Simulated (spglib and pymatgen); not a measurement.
Simulated powder pattern, Co Kα, λ = 1.79026 Å (kinematic, ideal powder, no thermal factors, no anomalous dispersion; the 14 strongest lines at most, above 1 %, up to 2θ = 90°):

| 2θ (°) | I/Imax (%) |
|---|---|
| 21.25 | 2.5 |
| 37.25 | 100 |
| 43.28 | 56 |
| 62.87 | 37 |
| 75.41 | 40 |
| 79.40 | 13 |

To which candidate does the pattern belong?
A. YGaI, P-3m1 (No. 164), a = b = 4.1799 Å, c = 12.1197 Å, α = β = 90.00°, γ = 120.00°
B. YCoC2, Amm2 (No. 38), a = 3.5748 Å, b = 4.4777 Å, c = 5.9639 Å, α = β = γ = 90.00°
C. Y3GaC, Pm-3m (No. 221), a = b = c = 4.8543 Å, α = β = γ = 90.00°
D. Y2GaNi2, Immm (No. 71), a = 4.1712 Å, b = 5.3309 Å, c = 8.2487 Å, α = β = γ = 90.00°

C, Y3GaC, Pm-3m (No. 221), a = b = c = 4.8543 Å, α = β = γ = 90.00°

Other candidates: YCoC2, DFT-relaxed, Materials Project mp-4248; YGaI, DFT-relaxed, Materials Project mp-571210; Y2GaNi2, DFT-relaxed, Materials Project mp-1070755.

Coordinates from mp-10601 of the Materials Project (computed, not measured). (spglib and pymatgen; tolerance 0.01 Å.)
